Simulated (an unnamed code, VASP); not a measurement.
# MoWSeS3 (2H-MoSSe under 2H-WS2, AA'): VASP beside the unnamed code, part 2 of 2

Aim: how closely do two programs agree when they are given the same cell, functional and k mesh? Of the first pair: The structure shown is the start of the unnamed-code relaxation below; VASP solves that cell, so the two are compared at the walk's first step.

VASP 6.6.1 and the unnamed code.

So far: Set-up; the unnamed code: relaxation, PBE with D3(BJ); VASP: single point, PBE with D3(BJ), start cell, pair 1.

**4. Comparison**

Known differences besides the potentials themselves: the unnamed code cuts the interaction across the vacuum, VASP repeats the sheet with a dipole correction (LDIPOL); the data sets hold 62 valence electrons in the unnamed code (on its default PAW (the set named soft_2) files) and 44 in VASP; the cutoff is 420 eV in the unnamed code and 520 eV in VASP. Total energies have different zeros and are not compared.

Forces (eV/Å; atoms numbered as in POSCAR):

| atom | unnamed code x, y, z | VASP x, y, z |
| --- | --- | --- |
| Se1 | 0.000, 0.000, 1.396 | 0.000, 0.000, 1.370 |
| Mo2 | 0.000, 0.000, -0.427 | 0.000, 0.000, -0.394 |
| S3 | 0.000, 0.000, -0.918 | 0.000, 0.000, -0.924 |
| S4 | 0.000, 0.000, 2.770 | 0.000, 0.000, 2.859 |
| S5 | 0.000, 0.000, -2.807 | 0.000, 0.000, -2.897 |
| W6 | 0.000, 0.000, -0.015 | 0.000, 0.000, -0.014 |

The forces differ by 32 meV/Å r.m.s., which is 3.0 % of the r.m.s. force of 1.040 eV/Å (both taken over all components). Where the cell holds vacuum, a pressure given here is an average over it and none of the material.

**5. The unnamed code: relaxation, PBE with D3(BJ)**

This run makes the geometry at which the two programs are then compared.

The structure compared here is the end of the unnamed-code relaxation.

This is the run of step 2 again, met here at its other cell.

**6. VASP: single point, PBE with D3(BJ), relaxed cell, pair 2**

The same cell, functional, mesh and smearing now go to VASP, with its own data sets.

INCAR

```
SYSTEM = MoWSeS3
PREC = Accurate
ENCUT = 520
EDIFF = 1E-06
NELM = 120
ISMEAR = -1
SIGMA = 0.05
LREAL = .FALSE.
ALGO = Normal
GGA = PE
IVDW = 12
NBANDS = 28
LASPH = .TRUE.
LORBIT = 11
LWAVE = .FALSE.
LCHARG = .FALSE.
ISIF = 2
LDIPOL = .TRUE.
IDIPOL = 3
DIPOL = 0.5 0.5 0.297
LVHAR = .TRUE.
GGA_COMPAT = .FALSE.
EFERMI = MIDGAP
NELMDL = -8
KPAR = 2
```

POSCAR

```
MoWSeS3
1.0
    3.1845579132      0.0000000000      0.0000000000
   -1.5922789566      2.7579080527      0.0000000000
    0.0000000000      0.0000000000     43.5373832192
Se Mo S W
1 1 3 1
Direct
    0.3333333333      0.6666666667      0.1888596899
    0.0000000000      0.0000000000      0.2283783174
    0.3333333333      0.6666666667      0.2637985438
    0.0000000000      0.0000000000      0.3311140343
    0.0000000000      0.0000000000      0.4030351940
    0.3333333333      0.6666666667      0.3670559537
```

KPOINTS

```
Automatic mesh
0
Gamma
12 12 1
0 0 0
```

Potentials, in the order of the species: Se, Mo_sv, S and W (PBE family, release 64).

Run with:

```
mpirun -np 2 vasp_std
```

Numbers of over 12 decimals in the logs are rounded to 6 here.

What it wrote:

```text
[... set-up lines as in an earlier step ...]
 entering main loop
       N       E                     dE             d eps       ncg     rms          rms(c)
DAV:   1     0.321056991818E+03    0.32106E+03   -0.19504E+04  1368   0.121E+03
DAV:   2    -0.106014496643E+02   -0.33166E+03   -0.32564E+03  1544   0.251E+02
DAV:   3    -0.461194332267E+02   -0.35518E+02   -0.35029E+02  1256   0.817E+01
DAV:   4    -0.471672475444E+02   -0.10478E+01   -0.10407E+01  1532   0.150E+01
[...]
DAV:  26    -0.445143193524E+02   -0.84670E-05   -0.14300E-07   788   0.961E-04    0.368E-04
DAV:  27    -0.445143244074E+02   -0.50549E-05   -0.11945E-07   804   0.730E-04    0.194E-04
DAV:  28    -0.445143253370E+02   -0.92965E-06   -0.96594E-09   676   0.314E-04
   1 F= -.46795485E+02 E0= -.46795484E+02  d E =-.233015E-05
```

Hardware: 2 MPI ranks of Intel Xeon Platinum 8559C (Emerald Rapids), shared host.

Parts of OUTCAR (step 6):

```text
 Edisp (eV)   -2.28116

  Total      -0.24215    -0.24215    -0.18495     0.00000     0.00000    -0.00000
  in kB      -1.01464    -1.01464    -0.77494     0.00000     0.00000    -0.00000
  external pressure =       -0.93 kB  Pullay stress =        0.00 kB

 POSITION                                       TOTAL-FORCE (eV/Angst)
 -----------------------------------------------------------------------------------
     -0.00000      1.83861      8.22246        -0.000000      0.000000     -0.035931
      0.00000      0.00000      9.94299         0.000000     -0.000000      0.046668
     -0.00000      1.83861     11.48510        -0.000000      0.000000     -0.008694
      0.00000      0.00000     14.41584         0.000000      0.000000      0.056615
      0.00000      0.00000     17.54710        -0.000000      0.000000     -0.057478
     -0.00000      1.83861     15.98066         0.000000      0.000000     -0.001180
 -----------------------------------------------------------------------------------
    total drift:                                0.000000     -0.000000      0.000079

  FREE ENERGIE OF THE ION-ELECTRON SYSTEM (eV)
  ---------------------------------------------------
  free  energy   TOTEN  =       -46.7954849205 eV

  energy  without entropy=      -46.7954825903  energy(sigma->0) =      -46.79548376

[... 1 part as in an earlier step ...]

[... 2 further parts left out ...]
[key lines of the parts left out:]
E-fermi :  -1.1325
```

**7. Differences**

What differs besides the data sets and the points named for the pairs above, as far as they apply: the data sets hold 62 valence electrons in the unnamed code (on its default PAW (the set named soft_2) files) and 44 in VASP. Total energies have different zeros and are not compared.

The two programs side by side:

| quantity | unnamed code | VASP | difference |
| --- | --- | --- | --- |
| gap on the k mesh (eV) | 0.972 | 0.994 | -0.023 |

Forces (eV/Å; atoms numbered as in POSCAR):

| atom | unnamed code x, y, z | VASP x, y, z |
| --- | --- | --- |
| Se1 | 0.000, 0.000, 0.001 | 0.000, 0.000, -0.036 |
| Mo2 | 0.000, 0.000, 0.001 | 0.000, 0.000, 0.047 |
| S3 | 0.000, 0.000, 0.001 | 0.000, 0.000, -0.009 |
| S4 | 0.000, 0.000, -0.004 | 0.000, 0.000, 0.057 |
| S5 | 0.000, 0.000, 0.004 | 0.000, 0.000, -0.057 |
| W6 | 0.000, 0.000, -0.002 | 0.000, 0.000, -0.001 |

The forces differ by 25 meV/Å r.m.s., where the r.m.s. force is 0.002 eV/Å in the unnamed code and 0.024 eV/Å in VASP: the atoms lie near their places of rest in the unnamed code, so a percentage would say little (all taken over all components). A gap on the mesh is an upper bound, since the band edges may lie between its points; neither run holds spin-orbit coupling, which can move the band edges of a compound of W. Where the cell holds vacuum, a pressure given here is an average over it and none of the material.

**8. Summary of results**

```yaml
r_m_s_force_difference_single_point_pbe_with_d3_bj_start_cell_pair_1: 3.0 % of the r.m.s. force
r_m_s_force_difference_single_point_pbe_with_d3_bj_relaxed_cell_pair_2: 25 meV/Å
```

**Reading.** The r.m.s. force difference is 25 meV/Å (single point, PBE with D3(BJ), relaxed cell, pair 2), beyond the 12 meV/Å picked in this series as the mark of a large difference. The data sets hold unlike numbers of valence electrons (62 in the unnamed code and 44 in VASP), so part of the differences may come from the potentials. What causes the difference of the single point, PBE with D3(BJ), start cell, pair 1 pair stays open here. What causes the difference of the single point, PBE with D3(BJ), relaxed cell, pair 2 pair stays open here. Such differences can come from data sets, numerical settings and the points named under the comparisons, not from the functional's error against experiment.

[Lines on the potential files, build, host, timing and source positions are cut from VASP's logs without a mark.]

[Logs are printed without paths, hosts, clocks, repeated set-up lines and the standing remarks that a program may print on its own settings, such as how far it seeks lower states.]

[Hosts, paths, dates, database ids (printed as entryN), source tags and the programs' standing remarks are cut or masked in the printed files.]

[VASP runs that did not converge can be left out without a line of their own.]
